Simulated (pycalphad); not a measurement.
CALPHAD calculation (pycalphad, COST 507 light-alloy database (1999)), 1 atm. The data set is of 1999 and partly superseded. Diffusion is slow at the low end, where real alloys seldom reach equilibrium.

Molar enthalpy of Cu-42.7Al (at.%) in equilibrium (SER reference):

```json
[
 {"T (K)": "2050", "H (kJ/mol)": "47.03", "phases": "liquid"},
 {"T (K)": "1950", "H (kJ/mol)": "43.84", "phases": "liquid"},
 {"T (K)": "1850", "H (kJ/mol)": "40.65", "phases": "liquid"},
 {"T (K)": "1750", "H (kJ/mol)": "37.46", "phases": "liquid"},
 {"T (K)": "1650", "H (kJ/mol)": "34.27", "phases": "liquid"},
 {"T (K)": "1550", "H (kJ/mol)": "31.08", "phases": "liquid"},
 {"T (K)": "1450", "H (kJ/mol)": "27.89", "phases": "liquid"},
 {"T (K)": "1350", "H (kJ/mol)": "24.70", "phases": "liquid"},
 {"T (K)": "1250", "H (kJ/mol)": "21.55", "phases": "liquid"},
 {"T (K)": "1200", "H (kJ/mol)": "19.98", "phases": "liquid"},
 {"T (K)": "1150", "H (kJ/mol)": "13.77", "phases": "bcc + liquid"},
 {"T (K)": "1100", "H (kJ/mol)": "4.61", "phases": "ALCU_EPSILON"},
 {"T (K)": "1050", "H (kJ/mol)": "3.10", "phases": "ALCU_EPSILON"},
 {"T (K)": "950", "H (kJ/mol)": "-0.41", "phases": "ALCU_EPSILON + ALCU_DELTA"},
 {"T (K)": "850", "H (kJ/mol)": "-6.22", "phases": "ALCU_ZETA + ALCU_DELTA"},
 {"T (K)": "750", "H (kJ/mol)": "-9.12", "phases": "ALCU_ZETA + ALCU_DELTA"},
 {"T (K)": "650", "H (kJ/mol)": "-11.93", "phases": "ALCU_ZETA + ALCU_DELTA"},
 {"T (K)": "550", "H (kJ/mol)": "-14.66", "phases": "ALCU_ZETA + ALCU_DELTA"}
]
```

Cooling from 1200 K to 1100 K, across the freezing range, releases 15.4 kJ/mol, or 321 J/g. The slope is 31 J/(mol K) in the liquid and 30 J/(mol K) just below the solidus, where it includes any heat of precipitation. Liquidus 1197 K, solidus 1110 K. Changes were sought between steps of 50 K, so a narrower field can be missed.

Database names, with the compositions (at.%) that they take in these runs: ALCU_EPSILON: Cu 56 Al 43; ALCU_DELTA: Cu 60 Al 40; ALCU_ZETA: Cu 55 Al 45.
